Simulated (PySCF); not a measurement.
Gas-phase reaction: 2 GeH2 + 2 HCl = GeH2Cl2 + GeH4

Computed with PySCF (xtb for GFN2) and rigid-rotor harmonic-oscillator thermochemistry at 1 bar. † marks an energy on the PBE0/def2-TZVP geometry and frequencies; other levels use their own. CCSD(T) freezes the core. 6-31G* has spherical d functions here. All species are closed-shell singlets. B3LYP is the form with VWN-RPA correlation. Ge: all electrons, no relativistic terms. GeH2: computed as isolated molecules; such fragments, hydroxides, amides, oligomers or adducts are transient or little studied in the gas. CCSD(T) isn't extrapolated to the basis-set limit; its ΔH°(298 K) is -445.3 kJ in def2-SVP and -464.3 kJ in def2-TZVPP. The harmonic model lacks anharmonicity and excited electronic states, which grow with temperature; levels with a mode under 35 cm⁻¹ are left out.

```tsv
level	ΔE electronic, kJ	ΔH°(298 K), kJ	ΔS°(298 K), J/K	ΔG°(1600 K), kJ
B3LYP/6-31G*	-452	-431	-295	34
B3LYP/def2-TZVP†	-442	-421	-296	46
CCSD(T)/def2-TZVPP†	-486	-464	-296	2
GFN2-xTB	-374	-346	-293	115
M06-2X/def2-TZVP†	-493	-472	-296	-5
PBE/def2-SVP	-483	-463	-295	1
```
ΔH° is lowest at M06-2X/def2-TZVP† and highest at GFN2-xTB. No reference value is set beside these.
